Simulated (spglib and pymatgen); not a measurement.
Cr₄InCuSe₈ structure problem

```yaml
crystal:
  lattice:
    - [0.00000, 5.31937, 5.31937]
    - [5.31937, 0.00000, 5.31937]
    - [5.31937, 5.31937, 0.00000]
  atoms:
    - { symbol: Cr, position: [0.62044, 0.62044, 0.13868] }
    - { symbol: Cr, position: [0.62044, 0.62044, 0.62044] }
    - { symbol: Cr, position: [0.13868, 0.62044, 0.62044] }
    - { symbol: Cr, position: [0.62044, 0.13868, 0.62044] }
    - { symbol: In, position: [0.00000, 0.00000, 0.00000] }
    - { symbol: Cu, position: [0.25000, 0.25000, 0.25000] }
    - { symbol: Se, position: [0.85079, 0.38307, 0.38307] }
    - { symbol: Se, position: [0.38307, 0.85079, 0.38307] }
    - { symbol: Se, position: [0.38307, 0.38307, 0.85079] }
    - { symbol: Se, position: [0.38307, 0.38307, 0.38307] }
    - { symbol: Se, position: [0.86087, 0.41739, 0.86087] }
    - { symbol: Se, position: [0.86087, 0.86087, 0.41739] }
    - { symbol: Se, position: [0.86087, 0.86087, 0.86087] }
    - { symbol: Se, position: [0.41739, 0.86087, 0.86087] }
```

Give the reciprocal lattice vectors (with 2π) and the volume of the Brillouin zone.

rows in 1/Å:
```
-0.5906   0.5906   0.5906
 0.5906  -0.5906   0.5906
 0.5906   0.5906  -0.5906
```

Zone volume 0.8240 Å⁻³.

Reduce the Γ-centred 4×4×4 Monkhorst–Pack mesh by symmetry and time reversal: how many points are left?

8 of 64.

The structure is the DFT-relaxed one (GGA, GGA+U or r2SCAN) of Materials Project entry mp-20809. Worked out with spglib and pymatgen to 0.01 Å.
